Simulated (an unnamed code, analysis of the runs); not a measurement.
# A single-molecule junction: chain of 1 thiophene ring with thiolate ends, between Pt (111) faces with adatoms

Where do the molecule's levels lie against the Fermi level, and what passes?

Program: the unnamed code. Level of theory: DFT PBE, plane waves, PAW; relaxation of a junction, electrodes held but for their tips, in the first sound run; inputs show where later runs differ. Results are calculated unless marked as measured.

This is a report of a sequence of runs, with most program output left out.

**1. Set-up**

The cell holds 56 atoms: 47 Pt, 3 S, 4 C and 2 H. Cell: a = 8.422 Å, b = 8.422 Å, c = 21.300 Å, α = 90.0°, β = 90.0°, γ = 60.0°. Electrodes: Pt (111) 3x3 face with an adatom; the apex atoms were set 7.869 Å apart; the free molecule is Sc1ccc(S)s1. Regions: lower lead, 28 atoms (28 Pt); bridge, 9 atoms (3 S, 4 C and 2 H); upper lead, 19 atoms (19 Pt). The structure is stacked along c, and the current runs across the ab planes.

**2. Relaxing the junction**

The bridge and the electrodes' tips relax, while 45 atoms stay at the lead's spacing, so that the ends still repeat as a lead.

input.yaml reads:

```yaml
crystal:
  lattice:
    - [8.4216417639, 0.0, 0.0]
    - [4.210820882, 7.2933557091, 0.0]
    - [0.0, 0.0, 21.3004079489]
  atoms:
    - { symbol: Pt, position: [0.833333333, 0.833333333, 0.0] }
    - { symbol: Pt, position: [0.833333333, 0.166666667, 0.0] }
    - { symbol: Pt, position: [0.833333333, 0.5, 0.0] }
    - { symbol: Pt, position: [0.166666667, 0.833333333, 0.0] }
    - { symbol: Pt, position: [0.166666667, 0.166666667, 0.0] }
    - { symbol: Pt, position: [0.166666667, 0.5, 0.0] }
    - { symbol: Pt, position: [0.5, 0.833333333, 0.0] }
    - { symbol: Pt, position: [0.5, 0.166666667, 0.0] }
[... 44 atom lines left out ...]
    - { symbol: Pt, position: [0.722222222, 0.055555556, 0.892392645] }
    - { symbol: Pt, position: [0.055555556, 0.388888889, 0.892392645] }
    - { symbol: Pt, position: [0.055555556, 0.722222222, 0.892392645] }
    - { symbol: Pt, position: [0.055555556, 0.055555556, 0.892392645] }
kpoints:
  mp_grid: { grid: [2, 2, 1] }
scf:
  occupations: { method: fermi_dirac, width: 0.1 }
hamiltonian:
  xc: pbe
relax:
  constraints:
    - { sites: [0, 1, 2, 3, 4, 5, 6, 7, 8, 9, 10, 11, 12, 13, 14, 15, 16, 17, 18, 19, 20, 21, 22, 23, 24, 25, 26, 38, 39, 40, 41, 42, 43, 44, 45, 46, 47, 48, 49, 50, 51, 52, 53, 54, 55] }
  f_tol: 0.05
  max_steps: 35
```

On the command line:

```
> dft run input.yaml --threads 16 --pin off --max-ram 61440MiB --backend cuda --events-out ev --progress --plain --runs-dir out --max-vram 78GiB
```

Elapsed: 21 s, on 1 × NVIDIA GB200 with 16 threads of Arm Neoverse V2, shared host; peak memory 1.5 GiB.

Relaxation path:

| step | energy less that of the first step (eV) | largest force component (eV/Å) |
| --- | --- | --- |
| 1 | 0.0000 | 1.6678 |
| 2 | -0.3435 | 1.6262 |
| 3 | -0.5143 | 0.7085 |
| 4 | -0.5191 | 0.5294 |
| 5 | -0.5497 | 0.1489 |
| 6 | -0.5634 | 0.0754 |
| 7 | -0.5732 | 0.0821 |
| 8 | -0.5852 | 0.1342 |
| 9 | -0.5972 | 0.2359 |
| 10 | -0.6089 | 0.2532 |
| 11 | -0.6214 | 0.2317 |
| 12 | -0.6317 | 0.3290 |
| 13 | -0.6406 | 0.3735 |
| 14 | -0.6477 | 0.3416 |
| 15 | -0.6556 | 0.2849 |
| 16 | -0.6605 | 0.1520 |
| 17 | -0.6616 | 0.0654 |
| 18 | -0.6618 | 0.0196 |

The atoms that moved most (Å):

| atom | dx | dy | dz | length |
| --- | --- | --- | --- | --- |
| S35 | -0.302 | 1.098 | 0.360 | 1.194 |
| H37 | -0.289 | 1.008 | -0.105 | 1.053 |
| S29 | 0.519 | -0.789 | 0.287 | 0.987 |
| C33 | -0.086 | 0.647 | 0.277 | 0.709 |
| C32 | -0.146 | 0.654 | 0.027 | 0.671 |
| S34 | 0.205 | 0.053 | 0.434 | 0.483 |
| C30 | 0.254 | -0.179 | 0.206 | 0.373 |
| H36 | 0.087 | 0.121 | -0.146 | 0.209 |

Numbers from this step:

* energy at zero smearing: -592312.8169 eV

The largest force component on a free atom ends at 0.020 eV/Å, under the limit of 0.05. The apex atoms end 8.06 Å apart, and their nearest bridge atoms lie at 2.20 Å (Pt–S) and 2.20 Å (Pt–S).

**3. Transmission**

This step: DFT PBE, plane waves, PAW; transmission of a junction between electrodes (unnamed code).

The cell is now read as a scatterer between two semi-infinite leads, named by two sites one period apart. The scattering states in its self-consistent potential are matched to the leads' states at each energy. A mesh across the current samples the surface zone of the faces.

input.yaml, as its differences from that of step 2:

```diff
@@ -33,13 +33,13 @@
     - { symbol: Pt, position: [0.722222222, 0.722222222, 0.215214711] }
-    - { symbol: Pt, position: [0.5, 0.5, 0.315289551] }
-    - { symbol: S, position: [0.255560274, 0.499999803, 0.366090025] }
-    - { symbol: C, position: [0.328063096, 0.499999658, 0.443152436] }
-    - { symbol: C, position: [0.237406529, 0.499999593, 0.496941986] }
-    - { symbol: C, position: [0.333008232, 0.499999534, 0.552320191] }
-    - { symbol: C, position: [0.492895645, 0.499999649, 0.538553628] }
-    - { symbol: S, position: [0.526416111, 0.499999627, 0.459443795] }
-    - { symbol: S, position: [0.649353358, 0.499999644, 0.592873377] }
-    - { symbol: H, position: [0.108747217, 0.499999614, 0.49692786] }
-    - { symbol: H, position: [0.285319567, 0.499999611, 0.599541404] }
-    - { symbol: Pt, position: [0.5, 0.5, 0.684710449] }
+    - { symbol: Pt, position: [0.4874246636, 0.5007644572, 0.3110997193] }
+    - { symbol: S, position: [0.3712358406, 0.3918792392, 0.3795628039] }
+    - { symbol: C, position: [0.3704187949, 0.4755025606, 0.452844509] }
+    - { symbol: C, position: [0.2336793264, 0.5252025835, 0.4984973576] }
+    - { symbol: C, position: [0.2708384726, 0.5896822702, 0.5535724688] }
+    - { symbol: C, position: [0.4382453591, 0.5887652673, 0.5515475656] }
+    - { symbol: S, position: [0.5471381958, 0.5072326069, 0.479826361] }
+    - { symbol: S, position: [0.5382044354, 0.6505074421, 0.6097929562] }
+    - { symbol: H, position: [0.1108158897, 0.5165305998, 0.4900508994] }
+    - { symbol: H, position: [0.1819509511, 0.6381587784, 0.5946071038] }
+    - { symbol: Pt, position: [0.5008340269, 0.5065394907, 0.6896082145] }
     - { symbol: Pt, position: [0.277777778, 0.277777778, 0.784785289] }
@@ -63,3 +63,3 @@
 kpoints:
-  mp_grid: { grid: [2, 2, 1] }
+  mp_grid: { grid: [4, 4, 1] }
 scf:
@@ -68,6 +68,8 @@
   xc: pbe
-relax:
-  constraints:
-    - { sites: [0, 1, 2, 3, 4, 5, 6, 7, 8, 9, 10, 11, 12, 13, 14, 15, 16, 17, 18, 19, 20, 21, 22, 23, 24, 25, 26, 38, 39, 40, 41, 42, 43, 44, 45, 46, 47, 48, 49, 50, 51, 52, 53, 54, 55] }
-  f_tol: 0.05
-  max_steps: 35
+output:
+  transmission: { leads: [[47, 8]], e_range: [-2.0, 2.0], de: 0.05, kmesh: [4, 4] }
+  dos: { projected: true, e_range: [-5, 4] }
+  write_potential: true
+  write_density: true
+  volumetric_format: npy
+  elf: true
```

The job ended after 2.2 min (1 × NVIDIA GB200 with 16 threads; peak memory 21 GiB; 14 min of CPU time).

Numbers from this step:

```yaml
energy_at_zero_smearing: -592311.2437 eV
transmission_at_the_energy_nearest_the_fermi_level_one_spin: 0.8154
step_of_the_lead_s_hamiltonian: 131.6 meV
channels_of_the_bulk_lead_one_spin_mean_over_the_mesh: 13.06
```

Table of transmission, one spin by energy, zero at the Fermi level:

| energy (eV) | transmission, one spin |
| --- | --- |
| -2.00 | 0.990 |
| -1.90 | 1.04 |
| -1.80 | 0.932 |
| -1.70 | 0.769 |
| -1.55 | 0.754 |
| -1.45 | 0.905 |
| -1.35 | 0.869 |
| -1.25 | 0.885 |
| -1.15 | 0.821 |
| -1.05 | 0.890 |
| -0.95 | 0.948 |
| -0.90 | 0.929 |
| -0.80 | 0.867 |
| -0.75 | 0.956 |
| -0.70 | 0.938 |
| -0.60 | 0.932 |
| -0.50 | 0.909 |
| -0.40 | 0.929 |
| -0.35 | 0.960 |
| -0.25 | 0.941 |
| -0.15 | 0.792 |
| -0.05 | 0.847 |
| 0.00 | 0.815 |
| 0.05 | 0.920 |
| 0.15 | 0.938 |
| 0.25 | 0.987 |
| 0.40 | 0.914 |
| 0.50 | 0.671 |
| 0.60 | 0.414 |
| 0.70 | 0.262 |
| 0.80 | 0.166 |
| 0.90 | 0.115 |
| 1.05 | 0.0796 |
| 1.15 | 0.0681 |
| 1.25 | 0.0618 |
| 1.35 | 0.0600 |
| 1.45 | 0.0778 |
| 1.55 | 0.0510 |
| 1.70 | 0.0375 |
| 1.80 | 0.0434 |
| 1.90 | 0.0499 |
| 2.00 | 0.0576 |

Open channels of the lead, one spin against energy, zero at the Fermi level:

energy (eV), open channels of the lead, one spin and a bar from the least value:
```
    -2.00       18.2 ##############################
    -1.85       17.9 #############################
    -1.70       15.6 #######################
    -1.60       15.4 #######################
    -1.45       13.9 ###################
    -1.30       12.8 #################
    -1.15       14.8 #####################
    -1.05       16.4 #########################
    -0.90       14.6 #####################
    -0.75       13.6 ###################
    -0.60       13.9 ###################
    -0.50       15.6 #######################
    -0.35       17.0 ###########################
    -0.20       18.4 ##############################
    -0.05       16.0 ########################
     0.00       13.1 #################
     0.05       12.3 ################
     0.20        9.7 #########
     0.35        8.4 ######
     0.50        6.9 ###
     0.60        6.2 #
     0.75        5.8 
     0.90        5.8 
     1.05        6.6 ##
     1.15        6.6 ##
     1.30        6.6 ##
     1.45        6.2 #
     1.60        6.9 ###
     1.70        6.9 ###
     1.85        7.5 ####
     2.00        7.5 ####
```

The planar mean of the electrostatic potential energy, less the Fermi level by z:

z (Å), planar mean of the electrostatic potential energy, less the Fermi level (eV) and a bar from the least value:
```
      0.0      -23.6 
      0.5      -13.9 ##########
      1.0       -0.9 #########################
      1.5       -4.5 #####################
      2.0      -19.8 ####
      2.5      -21.6 ##
      3.0       -7.0 ##################
      3.5       -0.1 #########################
      4.0      -10.8 ##############
      4.5      -22.8 #
      5.0      -16.1 ########
      5.5       -0.8 #########################
      6.0        2.7 #############################
      6.5        2.2 ############################
      7.0        2.6 ############################
      7.5        3.5 #############################
      8.0        3.3 #############################
      8.5        3.5 #############################
      9.0        4.1 ##############################
      9.5        2.7 ############################
     10.0        1.7 ###########################
     10.5        1.2 ###########################
     11.0        2.8 #############################
     11.5        2.3 ############################
     12.0        2.2 ############################
     12.5        2.8 #############################
     13.0        2.9 #############################
     13.5        3.5 #############################
     14.0        3.6 #############################
     14.5        2.3 ############################
     15.0        2.3 ############################
     15.5        2.3 ############################
     16.0       -6.0 ###################
     16.5      -21.1 ###
     17.0      -19.9 ####
     17.5       -4.6 #####################
     18.0       -0.7 #########################
     18.5      -13.6 ###########
     19.0      -22.8 #
     19.5      -14.1 ##########
     20.0       -0.9 #########################
     20.5       -4.8 ####################
     21.0      -19.8 ####
```

The transmission at the computed energy nearest the Fermi level is 0.815. The value hangs on where a semilocal functional puts the molecule's levels, which is known only roughly. The lead's Hamiltonian steps by 131.6 meV, which the program calls too much for a lead.

**4. Landauer integrals**

This step: Landauer integrals over the computed T(E), interpolated linearly between its energies (analysis of the runs above).

Conductance and thermopower are moments of T(E) over the thermal window; sliding the window along E stands for a gate that leaves T(E) rigid.

This step gave:

| Quantity | Value |
| --- | --- |
| conductance at 300 K, interpolated from T(E) | 0.8544 G₀ |
| thermopower at 300 K | -4.950 μV/K |
| Lorenz number over L0 | 1.026 |

T(E) held rigid; rough near sharp steps of T(E). Conductance at 300 K against shift of the leads' level:

| shift of the leads' level (eV) | conductance at 300 K (G₀) |
| --- | --- |
| -1.65 | 0.785 |
| -1.55 | 0.785 |
| -1.40 | 0.887 |
| -1.30 | 0.904 |
| -1.20 | 0.869 |
| -1.10 | 0.830 |
| -0.95 | 0.930 |
| -0.85 | 0.897 |
| -0.75 | 0.926 |
| -0.65 | 0.934 |
| -0.50 | 0.905 |
| -0.40 | 0.921 |
| -0.30 | 0.941 |
| -0.15 | 0.838 |
| -0.05 | 0.838 |
| 0.05 | 0.895 |
| 0.15 | 0.939 |
| 0.30 | 0.965 |
| 0.40 | 0.885 |
| 0.50 | 0.671 |
| 0.65 | 0.342 |
| 0.75 | 0.214 |
| 0.85 | 0.141 |
| 0.95 | 0.101 |
| 1.10 | 0.0738 |
| 1.20 | 0.065 |
| 1.30 | 0.0614 |
| 1.40 | 0.0697 |
| 1.55 | 0.0705 |
| 1.65 | 0.0413 |

T(E) held rigid; rough near sharp steps of T(E). Table of thermopower at 300 K by shift of the leads' level:

| shift of the leads' level (eV) | thermopower at 300 K (μV/K) |
| --- | --- |
| -1.65 | 2.89 |
| -1.55 | -5.33 |
| -1.45 | -4.70 |
| -1.40 | -1.06 |
| -1.30 | -0.161 |
| -1.20 | 4.72 |
| -1.10 | -3.43 |
| -1.05 | -7.25 |
| -0.95 | -0.485 |
| -0.85 | 1.89 |
| -0.75 | -3.13 |
| -0.65 | 0.538 |
| -0.60 | 1.01 |
| -0.50 | 2 |
| -0.40 | -3.71 |
| -0.30 | 1.39 |
| -0.20 | 7.45 |
| -0.15 | 4.70 |
| -0.05 | -1.74 |
| 0.05 | -6.03 |
| 0.15 | -2.22 |
| 0.20 | -2.37 |
| 0.30 | 2.43 |
| 0.40 | 12.1 |
| 0.50 | 26.8 |
| 0.60 | 34.5 |
| 0.65 | 34.5 |
| 0.75 | 33.5 |
| 0.85 | 28.1 |
| 0.95 | 20.9 |
| 1.05 | 14.0 |
| 1.10 | 11.7 |
| 1.20 | 7.03 |
| 1.30 | -0.240 |
| 1.40 | -23.6 |
| 1.45 | -25.1 |
| 1.55 | 52.6 |
| 1.65 | 15.5 |

The two levels move by half the bias each and T(E) is held rigid. Current from the zero-bias T(E) against bias:

| bias (V) | current from the zero-bias T(E) (μA) |
| --- | --- |
| 0.000 | 0 |
| 0.100 | 6.66 |
| 0.200 | 13.4 |
| 0.300 | 20.3 |
| 0.400 | 27.2 |
| 0.500 | 34.5 |
| 0.600 | 41.9 |
| 0.700 | 49.2 |
| 0.800 | 56.4 |
| 0.900 | 63.1 |
| 1.000 | 69.5 |
| 1.100 | 75.3 |
| 1.200 | 80.8 |
| 1.300 | 85.9 |
| 1.400 | 90.7 |
| 1.500 | 95.3 |
| 1.600 | 99.6 |
| 1.700 | 104 |
| 1.800 | 108 |
| 1.900 | 112 |
| 2.000 | 116 |

By hand, Mott's formula: S = −(π²k²T/3e) d ln T/dE, and π²k²T/3e = 7.33 μV/K × eV at 300 K. The computed T is 0.847 at -0.050 eV and 0.920 at +0.050 eV, so d ln T/dE ≈ 0.832 per eV and S ≈ -6.10 μV/K, against -4.95 from the integrals.

The thermopower is -4.95 μV/K. The Lorenz ratio is 1.03, where the Wiedemann-Franz law gives 1. These values rest on a semilocal level alignment and on the mesh across the current. Moving the level by up to 0.1 eV either way gives -6.0 to -0.45 μV/K.

**5. The molecule alone**

This step: DFT PBE, plane waves, PAW; relaxed free molecule in a box (unnamed code).

System of this step: free molecule Sc1ccc(S)s1. The cell holds 11 atoms: 3 S, 4 C and 4 H. Its edges and angles: a = 15.430 Å, b = 12.530 Å, c = 11.710 Å, α = 90.0°, β = 90.0°, γ = 90.0°. Vacuum lies along a, b and c.

The free, neutral molecule, closed with hydrogen where the bridge has an open valence and else unchanged, gives a gap to hold against the spacing of the resonances in T(E).

input.yaml reads:

```yaml
crystal:
  lattice:
    - [15.43, 0.0, 0.0]
    - [0.0, 12.53, 0.0]
    - [0.0, 0.0, 11.71]
  atoms:
    - { symbol: S, position: [0.6926564557, 0.4520497027, 0.4586927101] }
    - { symbol: C, position: [0.5840569289, 0.4830945638, 0.4867521404] }
    - { symbol: C, position: [0.5299329858, 0.4285501521, 0.5597693056] }
    - { symbol: C, position: [0.4452161361, 0.4743283786, 0.5634796695] }
    - { symbol: C, position: [0.4380923189, 0.5620318456, 0.4930919955] }
    - { symbol: S, position: [0.5330110872, 0.5884025416, 0.4234561907] }
    - { symbol: S, position: [0.3453751989, 0.6407536284, 0.4730220027] }
    - { symbol: H, position: [0.7080778577, 0.5311650588, 0.3842869342] }
    - { symbol: H, position: [0.5496951056, 0.3591380686, 0.6084233973] }
    - { symbol: H, position: [0.3928062712, 0.4436537253, 0.6155154729] }
    - { symbol: H, position: [0.291639663, 0.5887722755, 0.5436839915] }
kpoints:
  mp_grid: { grid: [1, 1, 1] }
scf:
  occupations: { method: fixed }
hamiltonian:
  xc: pbe
relax:
  f_tol: 0.03
  max_steps: 40
output:
  eigenvalues: true
  write_potential: true
  write_density: true
  volumetric_format: npy
```

Run time: 2.8 s. Hardware: 1 × NVIDIA GB200 with 16 threads; peak memory 1.3 GiB.

The steps of the relaxation:

| step | energy less that of the first step (eV) | largest force component (eV/Å) |
| --- | --- | --- |
| 1 | 0.0000 | 1.0114 |
| 2 | -0.0452 | 0.4553 |
| 3 | -0.0578 | 0.1052 |
| 4 | -0.0587 | 0.0338 |
| 5 | -0.0588 | 0.0119 |

The atoms that moved most (Å):

| atom | dx | dy | dz | length |
| --- | --- | --- | --- | --- |
| C5 | -0.040 | -0.010 | 0.022 | 0.046 |
| S7 | -0.006 | 0.035 | -0.028 | 0.046 |
| H10 | 0.010 | -0.028 | 0.016 | 0.033 |
| S6 | -0.021 | 0.015 | -0.001 | 0.026 |
| H11 | 0.009 | 0.014 | -0.011 | 0.020 |
| S1 | 0.017 | -0.008 | 0.003 | 0.020 |
| C4 | 0.004 | -0.013 | 0.008 | 0.015 |
| C2 | 0.010 | -0.005 | 0.001 | 0.011 |

Final coordinates:

```xyz
11
Lattice="15.4300 0.0000 0.0000 0.0000 12.5300 0.0000 0.0000 0.0000 11.7100" Properties=species:S:1:pos:R:3
S    10.7051    5.6558    5.3745
C     9.0220    6.0484    5.7008
C     8.1806    5.3715    6.5523
C     6.8733    5.9305    6.6060
C     6.7202    7.0320    5.7962
S     8.2033    7.3873    4.9576
S     5.3234    8.0640    5.5108
H    10.9324    6.6559    4.4935
H     8.4875    4.4977    7.1241
H     6.0707    5.5313    7.2236
H     4.5095    7.3913    6.3558
```

Numbers from this step:

| Quantity | Value |
| --- | --- |
| HOMO LUMO gap | 3.188 eV |

The free molecule's gap is 3.19 eV. In the junction the levels shift and broaden, so this is a guide to their spacing and no more.

**6. Outcome**

```yaml
homo_lumo_gap_of_the_free_neutral_molecule: 3.19 eV
conductance_pbe: 0.854 G₀
thermopower_pbe: -4.95 μV/K
```

**Reading.** The junction conducts 0.854 G₀ at 300 K, a large value for a molecule. In the first junction the transmission at the Fermi level is large, so states of the bridge and its contacts reach the Fermi level; how far they do hangs on a level alignment that a semilocal functional gives only roughly. The energy step of 0.05 eV was too wide for the program's own thermal average, so the values at 300 K come from a linear interpolation of T(E) and are rough where T(E) is steep. The mesh of 4 × 4 points across the current is coarse: where the lead's channel count steps, T(E) can show bumps that belong to the mesh. Transport is coherent and elastic here: the atoms are frozen, so scattering by vibrations plays no part. The free region is short: held atoms still bear up to 0.9 eV/Å after a relaxation. Spin-orbit coupling is left out, which matters for the bands of heavy atoms. In 1 run the program finds the step of the lead's Hamiltonian too large, so longer leads may change the transmission. A junction with open d shells ran without spin, and none was tried there; atoms at the junction may want a moment.

[Logs are printed without paths, hosts, clocks, repeated set-up lines and the standing remarks that a program may print on its own settings, such as how far it seeks lower states.]

[Hosts, paths, dates, database ids (printed as entryN), source tags and the programs' standing remarks are cut or masked in the printed files.]
